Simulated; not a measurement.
# Optical spectrum of GeSe (Pnma) with electron-hole interaction

How strongly are electron and hole bound in GeSe (Pnma), and what does that do to ε₂?

Calculated with an electronic-structure code; G0W0 and the Bethe-Salpeter equation on PBE, plane waves, PAW.

The database entry behind the starting cell differs from later determinations by our own check (about 0.3 % short), so it need not match the best structure at ambient conditions.

## Step 1: Set-up

It takes space group Pnma (No. 62, orthorhombic). The conventional cell has a = 10.790 Å, b = 3.820 Å, c = 4.380 Å, α = 90.00°, β = 90.00°, γ = 90.00°. Ge has 3 Se at 2.54 to 2.58 Å nearest. Se has 3 Ge at 2.54 to 2.58 Å nearest. Farther neighbours and most contacts between anions are not listed.

The cell and positions come from the Crystallography Open Database and are kept as given unless a step says otherwise. The default PAW set here is soft_2. Its files were made with PBE.

## Step 2: G0W0 for the gap opening

G0W0 replaces the xc potential by the self-energy, built once from these orbitals. Only a window of levels is corrected, while the sums run over the empty bands that the input names.

This step: G0W0 on PBE, plane waves, PAW.

input.yaml

```yaml
crystal:
  lattice:
    - [10.79, 0.0, 0.0]
    - [0.0, 3.82, 0.0]
    - [0.0, 0.0, 4.38]
  atoms:
    - { symbol: Ge, position: [0.121, 0.75, 0.894] }
    - { symbol: Ge, position: [0.621, 0.75, 0.606] }
    - { symbol: Ge, position: [0.379, 0.25, 0.394] }
    - { symbol: Ge, position: [0.879, 0.25, 0.106] }
    - { symbol: Se, position: [0.852, 0.75, 0.497] }
    - { symbol: Se, position: [0.352, 0.75, 0.003] }
    - { symbol: Se, position: [0.648, 0.25, 0.997] }
    - { symbol: Se, position: [0.148, 0.25, 0.503] }
kpoints:
  mp_grid: { grid: [2, 4, 4] }
hamiltonian:
  xc: pbe
scf:
  occupations: { method: fixed }
gw:
  n_empty_bands: 753
  ecut_chi: 150
  qp_bands: [v2, c2]
  qp_kpoints: band_edges
  screening: { model: contour_deformation }
```

Command:

```
$ dft run input.yaml --threads 3 --pin off --max-ram 64512MiB --backend cuda --events-out ev --progress --plain --runs-dir out --devices 1 --max-vram 24GiB  # rebuilt from the run's record
```

Numbers of over 12 decimals in the logs are rounded to 6 here.

The log of the run:

```text
GPUs: using 1 of 1 available (devices: 1).
Engine: dft, x86_64-unknown-linux-gnu
Pseudopotentials: kind: paw
Pseudopotential: Ge, paw, valence charge 14, recommended cutoff 420 eV (normal), Ge.paw
Pseudopotential: Se, paw, valence charge 16, recommended cutoff 420 eV (normal), Se.paw
Functional definition: PBE
  parameter kappa = 0.804
  parameter beta = 0.066725
  exchange = pbe_x(kappa = kappa, mu = beta*pi^2/3)
  correlation = pbe_c(beta = beta)
device memory: the entry about to start is reckoned to put 3.3 GiB on a device that reports 66.1 GiB free (of which the cap on the GPU budget leaves the run 24.0 GiB)
GPU FFT provider: cuFFT
GPU libraries: cuBLAS 13.8.2, cuFFT 12.4.0, cuSOLVER 12.3.4
Crystal: 8 atoms, lattice volume = 180.534 Å³
Basis set: ecut = 420 eV, 3547 PW (Γ)
Bands: 72, of which v1, the nominal top of the filled ones, is band 60 counted from 1 (59 counted from 0)
Symmetry: 8 space group operations
Space group: Pnma (ITA 62), of the structure as read, at distance tolerance 5.7e-5 Å
k-points: 18 of 32
Non-local potential: Ge, projectors of the file, l = 0: 2, l = 1: 2, l = 2: 3, l = 3: 1
Non-local potential: Se, projectors of the file, l = 0: 2, l = 1: 2, l = 2: 3, l = 3: 1
PAW form: soft (Blöchl's): semilocal exchange-correlation on the pseudo side does not see the compensation charge
PAW one-centre angular grid: Ge, 590 points (default); XC on 64 Gauss nodes
PAW one-centre angular grid: Se, 590 points (default); XC on 64 Gauss nodes
Initial density: superposition of atomic densities (neutral atoms: chi_scale 0, normalization atom), corrected by the library's trained network
[...]
gw.qp_kpoints: band_edges: 11 of 18 stored k-points solved, in 1 pass; an edge of the gap read off the rows below is read off those points alone
    valence top: of the k-points left out ik 10 came nearest to being solved in a further pass, in band 60 (counted from 1, as in the quasiparticle table): it holds the edge there only if its correction is more favourable than any solved in that band by at least 0.479 eV; those differ by 0.112 eV
    conduction bottom: of the k-points left out ik 5 came nearest to being solved in a further pass, in band 62 (counted from 1, as in the quasiparticle table): it holds the edge there only if its correction is more favourable than any solved in that band by at least 1.089 eV; those differ by 0.065 eV
    ik  band        ε_KS         Σx   Σc(E_QP)       V_xc       Z   E_QP_lin       E_QP  E_QP is
     0    59      8.0614   -16.3148     1.4039   -14.3697  0.7443     7.5136     7.5204  root
     0    60      8.7937   -16.4935     0.9159   -15.0888  0.7540     8.3010     8.3049  root
     0    61      9.5286    -8.6635    -3.5244   -12.1042  0.7722     9.4450     9.4449  root
     0    62     11.5444    -7.9055    -4.0982   -11.9070  0.7629    11.4478    11.4476  root
     1    59      8.5459   -16.6621     0.9890   -15.1857  0.7527     8.0543     8.0584  root
     1    60      8.6624   -16.4026     0.7981   -15.1380  0.7538     8.1923     8.1958  root
     1    61      9.9320    -8.7047    -3.6638   -12.3092  0.7703     9.8727     9.8727  root
     1    62     10.4118    -9.4416    -3.7407   -13.1510  0.7701    10.3805    10.3805  root
[...]
15    59      7.2763   -15.5597     1.2706   -13.7629  0.7418     6.7430     6.7502  root
    15    60      7.2763   -15.5597     1.2706   -13.7629  0.7418     6.7430     6.7502  root
    15    61     10.3731    -9.3487    -3.7069   -12.9991  0.7678    10.3167    10.3167  root
    15    62     10.3731    -9.3487    -3.7069   -12.9991  0.7678    10.3167    10.3167  root
[key lines of the parts left out:]
SCF converged after 6 iterations
Free energy (F): -39057.959961 eV
Fermi energy:    8.793721 eV
```

The job ended after 38 s (1 × NVIDIA H100 80GB HBM3 (shared by 3 runs) with 3 threads of AMD EPYC 7R13 (Zen 3), shared host; peak memory 3.7 GiB).

This step gave:

```
bands summed                                 : 813
RPA ε∞ on this mesh (eigenvalues)            : 13.15, 14.09, 21.59
plane waves in the screening matrix          : 763
q-points in the mesh                         : 32
G0W0 gap on the mesh                         : 1.140 eV
k of the valence top                         : 0, 0, 0
k of the conduction bottom                   : 0, 0, 0
starting gap on the mesh                     : 0.7349 eV
Z at the valence top                         : 0.7540
Z at the conduction bottom                   : 0.7722
least direct G0W0 gap on the computed points : 1.140 eV
```

The gap on the mesh goes from 0.73 eV to 1.14 eV, a correction of +0.41 eV. Between the two edge states, bare exchange in place of the xc potential would open the gap by 4.85 eV, and correlation takes back 4.44 eV.

The least gap on the mesh changes by +0.405 eV; this is taken as a rigid shift (scissors) of the empty bands in the next step.

## Step 3: Excitons and spectrum

Optical absorption needs the electron-hole interaction, solved here in a basis of vertical transitions on the mesh. The screening is rebuilt for this mesh, statically, with 293 empty bands and 150 eV, which need not match the G0W0 run that gave the shift.

This step: Bethe-Salpeter equation with static RPA screening on PBE, plane waves, PAW.

Changes to input.yaml since step 2:

```diff
@@ -21,6 +21,14 @@
 gw:
-  n_empty_bands: 753
+  n_empty_bands: 293
   ecut_chi: 150
-  qp_bands: [v2, c2]
-  qp_kpoints: band_edges
-  screening: { model: contour_deformation }
+  qp_bands: [v1, c1]
+  qp_kpoints: []
+  bse:
+    transition_bands: [v12, c6]
+    qp_source: scissors
+    spin: both
+    broadening: 0.15
+    e_max: 7
+    de: 0.05
+    n_excitons: 12
+    scissors: 0.405
```

The log of the run:

```text
GPUs: using 1 of 1 available (devices: 1).
[...]
GPU FFT provider: cuFFT
GPU libraries: cuBLAS 13.8.2, cuFFT 12.4.0, cuSOLVER 12.3.4
Crystal: 8 atoms, lattice volume = 180.534 Å³
Basis set: ecut = 420 eV, 3547 PW (Γ)
Bands: 72, of which v1, the nominal top of the filled ones, is band 60 counted from 1 (59 counted from 0)
Symmetry: 8 space group operations
[...]
k-points: 18 of 32
[...]
GPU buffer pool allocated for 60750 grid points (all kernels)
[...]
SCF iter   1: F=—  HF=-39057.960856 eV  |F-HF|=—  |Δ(HF+E_count)|=         —  Δρ=1.20e-3  dr2=2.92e-3  ethr=1.77e-3  ⟨swp⟩=4.7  Hψ=3907  notcnv=0  defer=169
[...]
SCF iter   6: F=-39057.959961 eV  HF=-39057.959961 eV  |F-HF|=2.80e-8  |Δ(HF+E_count)|=   6.91e-7  Δρ=8.03e-6  dr2=8.71e-8  ethr=8.33e-11  ⟨swp⟩=8.4  Hψ=4827  notcnv=0
SCF 1 converged in 6 iterations: F = -39057.959961 eV  dr2 = 8.71e-8
[...]
NSCF: frozen V_eff on 18 k-points
[...]
G₀W₀ screening: q 1/18
[... further progress lines ...]
BSE kernel: spin channel 1/2
BSE solve: spin channel 1/2
BSE kernel: spin channel 2/2
BSE solve: spin channel 2/2
SCF converged after 6 iterations
Free energy (F): -39057.959961 eV
[...]
Internal energy: -39057.959961 eV  (E = F + TS)
E sigma→0 (E₀):  -39057.959961 eV
Fermi energy:    8.793721 eV
[...]
--- Band table (eV; the first three rows and the last of 18) ---
  k-point 0: bands = [... 56 lower, 7.5557, 7.7794, 8.0614, 8.7937, 9.5286, 11.5444, 11.6368, 11.6587, ... 8 higher]
  k-point 1: bands = [... 56 lower, 7.5078, 7.8733, 8.5459, 8.6624, 9.9320, 10.4118, 10.9888, 11.2972, ... 8 higher]
  k-point 2: bands = [... 56 lower, 7.8805, 7.8805, 8.4950, 8.4950, 10.2372, 10.2372, 10.9857, 10.9857, ... 8 higher]
  k-point 17: bands = [... 56 lower, 7.3853, 7.3853, 7.3853, 7.3853, 11.4481, 11.4481, 11.4481, 11.4481, ... 8 higher]
--- G₀W₀: static screening alone, 32 q-points, 293 empty bands' worth ---
[...]
no quasiparticle row is asked (gw.qp_kpoints: []): no self-energy is formed
--- BSE, the full Hamiltonian: transition bands 49..66 (1-based), QP source scissors Δ = 0.4050 eV, η = 0.1500 eV ---
  direct gap over the transition bands E_g = 1.1399 eV
  independent-particle ε₂ (isotropic): the first peak in photon energy that reaches 0.5 of the largest value on the photon grid stands at 2.1500 eV
  singlet: D = 2400 transitions (at most N_k N_v N_c = 32·12·8), matrices of 11.55 MB by symmetry, their asymmetry as assembled 1.27e-16
    solver: dense (2400 poles)
    ε₂ (isotropic): the first peak in photon energy that reaches 0.5 of the largest value on the photon grid stands at 2.0000 eV
    lowest excitons Ω (binding E_g − Ω): Ω1 = 1.0266 eV (0.1134 eV) Ω2 = 1.5599 eV (-0.4200 eV) Ω3 = 1.5618 eV (-0.4219 eV)
  triplet (exchange-off; dark — its exciton energies are the physical product): D = 2400 transitions (at most N_k N_v N_c = 32·12·8), matrices of 11.55 MB by symmetry, their asymmetry as assembled 1.28e-16
    solver: dense (2400 poles)
[...]
```

Run time: 31 s. Hardware: 1 × NVIDIA H100 80GB HBM3 (shared by 3 runs) with 3 threads; peak memory 2.3 GiB; 76 s of CPU time.

bse_excitons_triplet.tsv:

```text
# bse excitons: channel = triplet (dark — its exciton energies are the physical product), n_excitons = 12 (ranked ascending in energy_ev)
# transition_bands = [49, 66] (1-based inclusive; [v12, c6]), kernel dimension D = 2400 (at most N_k N_v N_c = 32 x 12 x 8), memory of the matrices that symmetry leaves = 11545088 bytes
# qp_source = scissors, shift_ev = 0.405000
# broadening_ev = 0.150000
# hamiltonian = full (excitation and de-excitation coupled)
# exchange_cutoff = none
# solver = dense
# direct_gap_ev = 1.139904
# matrix_asymmetry = 1.284262e-16
# rank	energy_ev	weight_ang2	binding_ev
1	1.012223	1.524378e-1	0.127682
2	1.544179	1.346525e1	-0.404275
3	1.555481	0.000000e0	-0.415576
4	1.655060	6.165524e-2	-0.515155
5	1.672582	0.000000e0	-0.532677
6	1.742309	0.000000e0	-0.602404
7	1.935000	1.872383e1	-0.795095
8	1.953020	0.000000e0	-0.813116
9	1.961707	2.448722e0	-0.821802
10	1.979759	7.935451e0	-0.839854
11	1.981440	0.000000e0	-0.841536
12	1.985600	0.000000e0	-0.845695
```

Numbers from this step:

```yaml
rpa_eps_infinity_on_this_mesh_eigenvalues: 13.15, 14.08, 21.58
lowest_singlet_exciton: 1.027 eV
binding_of_the_lowest_state_below_the_direct_gap: 0.1134 eV
first_strong_exciton_over_a_fiftieth_of_the_strongest_listed: 1.560 eV
direct_gap_of_the_transition_levels: 1.140 eV
transitions_in_the_window: 2400
lowest_triplet_exciton: 1.012 eV
triplet_binding: 0.1277 eV
```

The binding is 0.77 times the screened Coulomb term of one mesh cell (0.15 eV), so it is not shown settled. The estimate is rough where screening is anisotropic.

The lowest singlet stands at 1.027 eV, 0.113 eV under the least direct gap on its mesh.

Singlet. Exciton lines, with heights relative to the strongest:

```
position (eV)                   label  weight, relative
        1.027        binding 0.113 eV               1.1
        1.560  0.420 eV above the gap                70
        1.562  0.422 eV above the gap               0.0
        1.679  0.539 eV above the gap               0.0
        1.683  0.543 eV above the gap               1.4
        1.758  0.618 eV above the gap               0.0
        1.956  0.816 eV above the gap               100
        1.957  0.817 eV above the gap               0.0
        1.990  0.850 eV above the gap                21
        1.992  0.853 eV above the gap               0.0
        1.993  0.853 eV above the gap               0.0
        2.003  0.863 eV above the gap               0.2
```

Labels count from the least direct gap. A state built on deeper or higher bands can be bound though it lies near or above that gap.

The ε₂ has structure finer than the step of the table below, so its rows give means over 0.5 eV, whole bins alone (the curve runs from 0 to 7 eV). Peaks (eV: height): BSE xx 2.00: 34.5, 2.80: 30.4, 3.65: 16.7; BSE yy 2.85: 31.0, 3.75: 27.6; BSE zz 2.90: 24.6, 3.35: 23.7; no interaction, no local fields xx 2.15: 32.3, 2.95: 30.7, 3.80: 25.6, 4.45: 19.2; no interaction, no local fields yy 3.05: 27.0, 3.95: 28.1.

Lorentzian half-width 0.15 eV; transition window only. Limits: finite bands, cutoff and mesh; no spin-orbit coupling; coarse k mesh; exciton not shown settled in the k mesh. The ε₂ by photon energy; means over each step:

```
photon energy (eV)  BSE xx  BSE yy  BSE zz  no interaction, no local fields xx  no interaction, no local fields yy  no interaction, no local fields zz
               0.5   0.630   0.225   0.199                               0.467                               0.171                               0.160
               1.0    2.30   0.591   0.605                                1.46                               0.430                               0.452
               1.5    13.5    1.83    1.38                                8.42                                1.12                               0.966
               2.0    28.4    9.26    6.32                                22.7                                6.33                                4.82
               2.5    22.9    13.5    10.3                                22.7                                8.50                                7.45
               3.0    20.7    25.4    21.3                                24.2                                21.3                                17.6
               3.5    14.3    21.8    21.3                                17.2                                17.2                                20.7
               4.0    12.2    19.6    20.1                                18.3                                24.1                                24.9
               4.5    12.6    11.2    13.5                                17.0                                18.9                                21.0
               5.0    8.07    5.43    6.20                                9.56                                8.24                                8.56
               5.5    5.29    6.03    4.58                                7.15                                6.91                                5.63
               6.0    3.39    3.95    3.14                                4.32                                6.55                                3.84
               6.5    2.56    2.06    2.36                                3.01                                3.04                                2.74
```

[end of part 1 of 2]

[Paths, hosts, dates, memory and timing lines, banners, echoed tables and standing remarks are left out of the program output.]

[Logs are printed without paths, hosts, clocks, repeated set-up lines and the standing remarks that a program may print on its own settings, such as how far it seeks lower states.]

[Runs of the session that timed out or met a known fault of the program may be left out.]

[Cells called generated may have been cut or substituted from an entry of the Crystallography Open Database or the Materials Project.]

[Hosts, paths, dates, database ids (printed as entryN), source tags and the programs' standing remarks are cut or masked in the printed files.]
